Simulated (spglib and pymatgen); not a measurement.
Simulated powder pattern, Fe Kα, λ = 1.93735 Å (kinematic, ideal powder, no thermal factors, no anomalous dispersion; the 14 strongest lines at most, above 1 %, up to 2θ = 90°):

```
2θ (°)  I/Imax (%)
------  ----------
13.99          100
14.07           19
20.94           20
40.46           19
40.79           17
41.06           20
41.43           19
42.63           54
43.45           52
44.03           50
45.50           19
46.50           24
49.80           35
50.10           73
```

Problem. Pick the candidate that matches the pattern.
A) NaCa2(SiO3)3, P-1 (No. 2), a = 7.0108 Å, b = 7.1627 Å, c = 8.0929 Å, α = 95.74°, β = 102.33°, γ = 90.21°
B) NaCa(PO3)3, P-1 (No. 2), a = 6.8106 Å, b = 7.0424 Å, c = 7.7413 Å, α = 83.53°, β = 81.30°, γ = 82.75°
C) Na4Ca2SiP4, Cc (No. 9), a = 9.2095 Å, b = 15.8213 Å, c = 6.9856 Å, α = γ = 90.00°, β = 92.05°
D) NaCaSiO4, P2₁/m (No. 11), a = 5.4083 Å, b = 7.1584 Å, c = 5.4493 Å, α = γ = 90.00°, β = 116.72°

Solution. C, Na4Ca2SiP4, Cc (No. 9), a = 9.2095 Å, b = 15.8213 Å, c = 6.9856 Å, α = γ = 90.00°, β = 92.05°

Other candidates: NaCaSiO4, DFT-relaxed, Materials Project mp-1104298; NaCa2(SiO3)3, DFT-relaxed, Materials Project mp-1193367; NaCa(PO3)3, DFT-relaxed, Materials Project mp-1020683.

Coordinates from mp-1221207 of the Materials Project (computed, not measured). (spglib and pymatgen; tolerance 0.01 Å.)
